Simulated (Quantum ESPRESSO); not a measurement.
An isovalent swap in CsCaBr3: field gradients

Host, cell and atoms relaxed with PBE and no dispersion term (field gradients by PBE PAW (JTH datasets; density from pw.x of a modified build of Quantum ESPRESSO, gradients reconstructed from it by a script), 20 Ha, k-mesh 4×4×4 through Γ):

```json
[
 {"site": "Cs (atom 1)", "site symmetry": "m-3m", "Vzz (10²¹ V/m²)": "0", "η_Q": "–", "∣C_Q∣ (MHz)": "0 (¹³³Cs)"},
 {"site": "Ca (atom 2)", "site symmetry": "m-3m", "Vzz (10²¹ V/m²)": "0", "η_Q": "–", "∣C_Q∣ (MHz)": "0 (⁴³Ca)"},
 {"site": "Br (atoms 3, 4, 5)", "site symmetry": "4/mmm", "Vzz (10²¹ V/m²)": "9.65", "η_Q": "0.00", "∣C_Q∣ (MHz)": "73.0 (⁷⁹Br)"}
]
```

Its cell: a = b = c = 5.7457 Å, α = β = γ = 90.00°.

Changed cell (atom 3 is the new one; 25 Ha, k-mesh 4×4×4 through Γ):

```
CELL_PARAMETERS angstrom
      5.80265     0.00000     0.00000
      0.00000     5.42774     0.00000
      0.00000     0.00000     5.80265
ATOMIC_POSITIONS crystal
  Cs 0.00000 0.00000 0.00000
  Ca 0.50000 0.50000 0.50000
  Cl 0.50000 0.00000 0.50000
  Br 0.00000 0.50000 0.50000
  Br 0.50000 0.50000 0.00000
```
The cell was made here from a computed Materials Project entry: one of 3 Br replaced by Cl, cell and atoms relaxed (PBE without dispersion, pw.x of Quantum ESPRESSO, symmetry kept). The parent is CsCaBr3 in Pm-3m; whether this form has been observed was not checked. The swapped cell is a model, not a known phase. Stability against distortions was not tested.

Quadrupole moments taken as inputs (sizes, barn, from the tables of PySCF and pymatgen): ¹³³Cs 0.00343, ⁴³Ca 0.0408, ⁷⁹Br 0.313, ³⁵Cl 0.0817.

Principal values are ordered |Vxx| ≤ |Vyy| ≤ |Vzz|, η = (Vxx − Vyy)/Vzz, and C_Q = eQVzz/h is given by its size. Cores are frozen. Against all-electron runs on small test molecules, this scheme's |Vzz| missed by −3 to −9 % on Cl, −5 % on Br. Cs, Ca had no test against all-electron runs. Spin–orbit coupling is left out, a limit on Cs. Static lattice: thermal averaging is not included.

What do the sites of the changed cell show?


```json
[
 {"site": "Cs (atom 1)", "distance to atom 3 (Å)": "4.10", "Vzz (10²¹ V/m²)": "-0.21", "η_Q": "0.00", "∣C_Q∣ (MHz)": "0.018"},
 {"site": "Ca (atom 2)", "distance to atom 3 (Å)": "2.71", "Vzz (10²¹ V/m²)": "-1.37", "η_Q": "0.00", "∣C_Q∣ (MHz)": "1.35"},
 {"site": "Cl (atom 3)", "distance to atom 3 (Å)": "–", "Vzz (10²¹ V/m²)": "4.66", "η_Q": "0.00", "∣C_Q∣ (MHz)": "9.21"},
 {"site": "Br (atoms 4, 5)", "distance to atom 3 (Å)": "3.97", "Vzz (10²¹ V/m²)": "9.63", "η_Q": "0.20", "∣C_Q∣ (MHz)": "72.8"}
]
```
The swap repeats in every cell, so this is an ordered compound and not a dilute impurity.
